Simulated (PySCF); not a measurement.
**Worked example: dipole moment from atomic charges**

SiClI3, SMILES I[Si](Cl)(I)I. Atoms are numbered in the order given.

```xyz
5

Cl     0.0000     0.0000     2.5492
Si     0.0000     0.0000     0.4787
I     -2.0126    -1.1620    -0.3147
I      0.0000     2.3239    -0.3147
I      2.0126    -1.1620    -0.3147
```

The structure is a stationary point at PBE-D3(BJ)/def2-SVP. The def2 effective core potentials stand for the cores of I; spin–orbit coupling is left out.

Charges (e) from HF/def2-TZVP (PySCF):

```
atom  Mulliken  ESP fit
----  --------  -------
Cl1     -0.247    0.061
Si2      0.652   -0.338
I3      -0.135    0.093
I4      -0.135    0.092
I5      -0.135    0.093
```

The dipole moment of the full density is 0.47 D.

Question: What dipole moment does each set of point charges give, and which comes closer to that of the density?

Answer: 
μ = Σ q r, and 1 e Å = 4.8032 D.
Mulliken: Σ q r = (0.000, 0.000, -0.190) e Å, |μ| = 0.91 D.
ESP fit: Σ q r = (0.000, -0.002, -0.094) e Å, |μ| = 0.45 D.
ESP fit comes closer in size. Point charges leave out the atoms' own dipoles (lone pairs, polarised bonds); fits to the potential absorb them, partitions of the density don't.
